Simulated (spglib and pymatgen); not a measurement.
# InSb2Se4Br in C2/m

Space group C2/m (No. 12); a = 21.321 Å, b = 4.059 Å, c = 12.437 Å, α = 90.00°, β = 119.17°, γ = 90.00°

| atom | site | symmetry | x | y | z |
|---|---|---|---|---|---|
| In | 4i | m | 0.3367 | 0.0000 | 0.5601 |
| Sb | 4i | m | 0.2039 | 0.5000 | 0.0903 |
| Sb | 4i | m | 0.0490 | 0.0000 | 0.7807 |
| Se | 4i | m | 0.0993 | 0.0000 | 0.0225 |
| Se | 4i | m | 0.3205 | 0.0000 | 0.1390 |
| Se | 4i | m | 0.0373 | 0.5000 | 0.2177 |
| Se | 4i | m | 0.2113 | 0.0000 | 0.3458 |
| Br | 4i | m | 0.1033 | 0.0000 | 0.5282 |

Q: List all atoms of the conventional cell.

A: 32 atoms, in fractional coordinates:

```json
[
 {"atom": "In", "x": "0.1633", "y": "0.5000", "z": "0.4399"},
 {"atom": "In", "x": "0.3367", "y": "0.0000", "z": "0.5601"},
 {"atom": "In", "x": "0.6633", "y": "0.0000", "z": "0.4399"},
 {"atom": "In", "x": "0.8367", "y": "0.5000", "z": "0.5601"},
 {"atom": "Sb", "x": "0.2039", "y": "0.5000", "z": "0.0903"},
 {"atom": "Sb", "x": "0.2961", "y": "0.0000", "z": "0.9097"},
 {"atom": "Sb", "x": "0.7039", "y": "0.0000", "z": "0.0903"},
 {"atom": "Sb", "x": "0.7961", "y": "0.5000", "z": "0.9097"},
 {"atom": "Sb", "x": "0.0490", "y": "0.0000", "z": "0.7807"},
 {"atom": "Sb", "x": "0.4510", "y": "0.5000", "z": "0.2193"},
 {"atom": "Sb", "x": "0.5490", "y": "0.5000", "z": "0.7807"},
 {"atom": "Sb", "x": "0.9510", "y": "0.0000", "z": "0.2193"},
 {"atom": "Se", "x": "0.0993", "y": "0.0000", "z": "0.0225"},
 {"atom": "Se", "x": "0.4007", "y": "0.5000", "z": "0.9775"},
 {"atom": "Se", "x": "0.5993", "y": "0.5000", "z": "0.0225"},
 {"atom": "Se", "x": "0.9007", "y": "0.0000", "z": "0.9775"},
 {"atom": "Se", "x": "0.1795", "y": "0.5000", "z": "0.8610"},
 {"atom": "Se", "x": "0.3205", "y": "0.0000", "z": "0.1390"},
 {"atom": "Se", "x": "0.6795", "y": "0.0000", "z": "0.8610"},
 {"atom": "Se", "x": "0.8205", "y": "0.5000", "z": "0.1390"},
 {"atom": "Se", "x": "0.0373", "y": "0.5000", "z": "0.2177"},
 {"atom": "Se", "x": "0.4627", "y": "0.0000", "z": "0.7823"},
 {"atom": "Se", "x": "0.5373", "y": "0.0000", "z": "0.2177"},
 {"atom": "Se", "x": "0.9627", "y": "0.5000", "z": "0.7823"},
 {"atom": "Se", "x": "0.2113", "y": "0.0000", "z": "0.3458"},
 {"atom": "Se", "x": "0.2887", "y": "0.5000", "z": "0.6542"},
 {"atom": "Se", "x": "0.7113", "y": "0.5000", "z": "0.3458"},
 {"atom": "Se", "x": "0.7887", "y": "0.0000", "z": "0.6542"},
 {"atom": "Br", "x": "0.1033", "y": "0.0000", "z": "0.5282"},
 {"atom": "Br", "x": "0.3967", "y": "0.5000", "z": "0.4718"},
 {"atom": "Br", "x": "0.6033", "y": "0.5000", "z": "0.5282"},
 {"atom": "Br", "x": "0.8967", "y": "0.0000", "z": "0.4718"}
]
```

Structure: Materials Project mp-570321, relaxed with DFT. Analysis: spglib and pymatgen, 0.01 Å.
